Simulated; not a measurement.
A set of related cells and their volume per atom.

Cell A: Ag (fcc, Fm-3m), 1 atom in the cell, k-point mesh 26×26×26 on the run's own vectors.
```
Ag
1.0
    0.00000     2.07413     2.07413
    2.07413     0.00000     2.07413
    2.07413     2.07413     0.00000
Ag
1
Direct
  0.00000   0.00000   0.00000
```

Cell B: Ag (hcp, P6₃/mmc), 2 atoms in the cell; this is a structure built by hand that this text hasn't matched to a measured one, k-point mesh 24×24×14 on the run's own vectors.
```
CELL_PARAMETERS angstrom
      2.92932     0.00000     0.00000
     -1.46466     2.53686     0.00000
      0.00000     0.00000     4.81426
ATOMIC_POSITIONS crystal
  Ag 0.33333 0.66667 0.75000
  Ag 0.66667 0.33333 0.25000
```

Cell C: Ag (bcc, Im-3m), 1 atom in the cell; this is a structure built by hand that this text hasn't matched to a measured one, k-point mesh 26×26×26 on the run's own vectors.
```
Ag
1.0
   -1.65122     1.65122     1.65122
    1.65122    -1.65122     1.65122
    1.65122     1.65122    -1.65122
Ag
1
Cartesian
  0.00000   0.00000   0.00000
```

Cell D: Ag (Fd-3m), 6 atoms in the cell; this is a structure built by hand that this text hasn't matched to a measured one, k-point mesh 12×12×12 on the run's own vectors.
```yaml
crystal:
  lattice:
    - [0.00000, 3.86191, 3.86191]
    - [3.86191, 0.00000, 3.86191]
    - [3.86191, 3.86191, 0.00000]
  atoms:
    - { symbol: Ag, position: [0.00000, 0.00000, 0.00000] }
    - { symbol: Ag, position: [0.25000, 0.25000, 0.25000] }
    - { symbol: Ag, position: [0.62500, 0.12500, 0.62500] }
    - { symbol: Ag, position: [0.62500, 0.62500, 0.12500] }
    - { symbol: Ag, position: [0.12500, 0.62500, 0.62500] }
    - { symbol: Ag, position: [0.62500, 0.62500, 0.62500] }
```

Cell E: Ag (P6/mmm), 7 atoms in the cell; this is a structure built by hand that this text hasn't matched to a measured one, k-point mesh 10×12×12 on the run's own vectors.
```
CELL_PARAMETERS angstrom
      0.00000     0.00000     5.26377
      5.38806     0.00000     0.00000
     -2.69403     4.66620     0.00000
ATOMIC_POSITIONS crystal
  Ag 0.25271 0.00000 0.00000
  Ag 0.74729 0.00000 0.00000
  Ag 0.50000 0.33333 0.66667
  Ag 0.50000 0.66667 0.33333
  Ag 0.00000 0.00000 0.50000
  Ag 0.00000 0.50000 0.00000
  Ag 0.00000 0.50000 0.50000
```

Computed with an electronic-structure code (plane waves, PAW), its PAW set soft_1. Each column's cells are at rest at that level. No structure search was made; lower ones may exist. The meshes named are those of the closing points.

Values (Å³):

| system | PBE | r2SCAN (own geometry) |
|---|---|---|
| A | 17.85 | 17.29 |
| B | 17.89 | 17.33 |
| C | 18.01 | 17.43 |
| D | 19.20 | 18.57 |
| E | 18.91 | 18.29 |

With PBE the value is lowest for A and highest for D. With r2SCAN (own geometry) the value is lowest for A and highest for D.

The program is a quantum-chemistry and plane-wave code.
